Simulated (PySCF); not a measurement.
Bonds broken one at a time in the series Al Cl-NH2. Gas-phase values, no solvent. Strings in code marks are SMILES.

Method: PBE-D3(BJ)/def2-TZVP // r2SCAN-D4/def2-TZVP (PySCF). 

| species | dipole moment (D) |
|---|---|
| whole molecule (`[Cl][Al]([Cl])[Cl]`) | 0.00 |
| radical fragment (`[Cl][Al][Cl]`) | 1.33 |
| whole molecule (`[Cl][Al]([NH2])[Cl]`) | 2.33 |
| radical fragment (`[NH2]`) | 1.91 |
| radical fragment (`[NH2][Al][NH2]`) | 0.90 |
| whole molecule (`[NH2][Al]([NH2])[NH2]`) | 0.00 |
